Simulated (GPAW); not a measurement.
# Polarising 2H-HfI2 monolayer with a field along the normal

The dipole of the cell at several fields, atoms fixed. What does the strongest field give, and what length does the slope stand for?

How it was computed: GPAW 26.7.0, plane waves (400 eV), PAW setups, PBE, 9×9 mesh, a dipole layer in the vacuum; geometry relaxed without an applied field with GPAW. The cell's area is 12.31 Å², and e/ε0 = 180.95 V Å.

The runs, one held back:

| field (V/Å) | dipole (e Å) |
| --- | --- |
| −0.2 | −0.0849 |
| −0.1 | −0.0424 |
| −0.05 | −0.0212 |
| 0.05 | 0.0212 |
| 0.1 | 0.0424 |
| 0.2 | 0.0849 |
| 0.3 | ? |

To predict: What is the dipole at 0.3 V/Å?

**Working.** A line through the 6 points has the slope α = 0.424 e Å per V/Å and the intercept p₀ = 0.0000 e Å (r.m.s. residual 2.8e−05). At 0.3 V/Å it gives p = 0.0000 + 0.424 × 0.3 = 0.1273 e Å; the run gives 0.1275 e Å, so the response stays linear to 0.2 % of the induced part. Dividing by ε0 and the area: α/(ε0 A) = 0.424 × 180.95 / 12.31 = 6.24 Å, against 3.90 Å between the outer nuclei. For a gapped layer this length is t(1 − 1/ε), so it fixes ε only once a thickness t is chosen.

Caveats: This is the electronic response alone; ions that move would add to it in polar layers. No run was spin-polarised, so magnetic states weren't tested. Spin-orbit coupling is left out, which matters for the heavier atoms here.

Wall times in the study that this comes from, which may hold more runs than are used here (GPAW, PBE, HfI2, 3 atoms, k-mesh 9×9), all on 1 thread of AMD EPYC 7B13 (Zen 3), shared host:

| run | cutoff | runs | wall time |
| --- | --- | --- | --- |
| relaxation | 600 eV | 1 | 5.2 min |
| whole script | 400 eV | 8 | 20 to 68 s each |
